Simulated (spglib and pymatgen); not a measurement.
The cell below is in an arbitrary setting: basis, origin, orientation and order of atoms are not standard.

```
CELL_PARAMETERS angstrom
      3.33914    -3.33914     2.62043
     -3.33914    10.01742    -2.62043
      0.00000    -6.67828     5.24086
ATOMIC_POSITIONS crystal
  Ga 0.89427 0.42533 0.75798
  Ga 0.39427 0.92533 0.25798
  Hf 0.29781 0.52179 0.35444
  Hf 0.18365 0.02179 0.16152
  Hf 0.10489 0.32887 0.85444
  Hf 0.99073 0.82887 0.66152
```

Q: Find the space group, the conventional cell and the occupied Wyckoff positions.

A: Tetragonal, point group 4/mmm, Pearson symbol tI12; the primitive cell holds 6 atoms. Sites, in one of the equivalent choices of origin:

Space group I4/mcm (No. 140); a = 6.6783 Å, b = 6.6783 Å, c = 5.2409 Å, α = 90.00°, β = 90.00°, γ = 90.00°

```tsv
atom	site	symmetry	x	y	z
Hf	8h	m.2m	0.3465	0.1535	0.0000
Ga	4a	422	0.0000	0.0000	0.2500
```

Structure: Materials Project mp-30572, relaxed with DFT. Worked out with spglib and pymatgen to 0.01 Å.
